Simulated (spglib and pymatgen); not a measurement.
Na3Tl in Pm-3m

Space group Pm-3m (No. 221); a = b = c = 4.9092 Å, α = β = γ = 90.00°

| atom | site | symmetry | x | y | z |
|---|---|---|---|---|---|
| Na | 3c | 4/mm.m | 0.0000 | 0.5000 | 0.5000 |
| Tl | 1a | m-3m | 0.0000 | 0.0000 | 0.0000 |

In a 2×2×2 supercell of the conventional cell, repeated periodically, the Na atom at (0.0000, 0.5000, 0.5000) of the first cell is removed; no atom relaxes.

**Question.** Which space group has the crystal after this change?

**Answer.** Tetragonal, point group 4/mmm (order 16, from 48), Pearson symbol tP31. Sites in one of the equivalent settings:

Space group P4/mmm (No. 123); a = 9.8185 Å, b = 9.8185 Å, c = 9.8185 Å, α = 90.00°, β = 90.00°, γ = 90.00°

```tsv
atom	site	symmetry	x	y	z
Na	2f	mmm.	0.0000	0.5000	0.0000
Na	1c	4/mmm	0.5000	0.5000	0.0000
Na	1b	4/mmm	0.0000	0.0000	0.5000
Na	2e	mmm.	0.0000	0.5000	0.5000
Na	1d	4/mmm	0.5000	0.5000	0.5000
Na	8s	.m.	0.0000	0.2500	0.2500
Na	8t	.m.	0.2500	0.5000	0.2500
Tl	4j	m.2m	0.2500	0.2500	0.0000
Tl	4k	m.2m	0.2500	0.2500	0.5000
```

Coordinates from mp-982773 of the Materials Project (computed, not measured). Worked out with spglib and pymatgen to 0.01 Å.
